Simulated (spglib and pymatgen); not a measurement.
The cell below is in an arbitrary setting: basis, origin, orientation and order of atoms are not standard.

```xyz
12
Lattice="-0.6406 0.3639 -3.3753 12.5863 4.8644 -0.0963 13.6302 -0.4367 -4.4020" Properties=species:S:1:pos:R:3 pbc="T T T"
Nb    13.6537     4.8425    -1.6222
Nb    20.4220     3.4205    -6.5961
Nb     7.3165     1.2065    -4.3475
Se    16.3279     0.7873    -4.3349
Se    12.5241     0.1315    -7.2199
Se    22.0519     4.6955    -5.0000
Se    18.8741     3.6691    -4.5075
Se     5.7686     1.4551    -2.2589
Se     8.9434     2.4822    -2.7507
Se    15.1139     3.7157    -5.5569
Se    12.0891     2.7396    -5.0881
W     14.2075     2.0850    -3.7926
```

### Question
Reduce this cell to its standard setting and name the space group.

### Answer
Monoclinic, point group m, Pearson symbol mS24; the primitive cell holds 12 atoms. Sites, in one of the equivalent choices of origin:

Space group Cm (No. 8); a = 26.7659 Å, b = 3.4548 Å, c = 5.9829 Å, α = γ = 90.00°, β = 94.49°

```
atom  site  symmetry       x       y       z
----  ----  --------  ------  ------  ------
Nb      2a         m  0.2497  0.5000  0.2500
Nb      2a         m  0.4999  0.0000  0.4897
Nb      2a         m  0.2498  0.0000  0.7502
W       2a         m  0.4999  0.5000  0.0086
Se      2a         m  0.0629  0.0000  0.3499
Se      2a         m  0.3130  0.5000  0.6055
Se      2a         m  0.0601  0.5000  0.8601
Se      2a         m  0.3130  0.0000  0.1056
Se      2a         m  0.1866  0.5000  0.5616
Se      2a         m  0.4397  0.0000  0.8179
Se      2a         m  0.1865  0.0000  0.0614
Se      2a         m  0.4370  0.5000  0.3056
```

The structure is the DFT-relaxed one (GGA, GGA+U or r2SCAN) of Materials Project entry mp-1220566. By spglib and pymatgen, symprec 0.01 Å.
